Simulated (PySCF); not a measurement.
NaH, SMILES [NaH].

Geometry optimised at B3LYP-D3(BJ)/def2-TZVPD.

Two levels are set side by side: TDDFT-PBE/def2-TZVPD (PySCF) and TDDFT-B3LYP/def2-TZVPD (PySCF). Vertical, same geometry. The lowest singlet is HOMO→LUMO 94 % with PBE and HOMO→LUMO 97 % with the other functional; states are paired by order. Differences are taken from unrounded values.

```
quantity                               TDDFT-B3LYP
-------------------------------------  -----------
lowest singlet excitation (eV)                3.25
lowest triplet excitation (TDA) (eV)          2.18
first bright state (f over 0.05) (eV)         3.25
its oscillator strength                       0.19
```

**Question.** What does TDDFT-PBE give, and how far is it from TDDFT-B3LYP? (Estimate from the structure and the level; the computed values follow.)

**Answer.** 
```csv
quantity,TDDFT-PBE,TDDFT-PBE minus TDDFT-B3LYP
lowest singlet excitation (eV),3.11,-0.14
lowest triplet excitation (TDA) (eV),1.99,-0.19
first bright state (f over 0.05) (eV),3.11,-0.14
its oscillator strength,0.19,0.00
```

Functionals without exact exchange tend to place singlet excitations lower, as here. Differences between two approximate levels are no errors against the true value.

Rough cost on one machine, each run with all the roots and properties that it gave: TDDFT-B3LYP against TDDFT-PBE within a factor of 2.
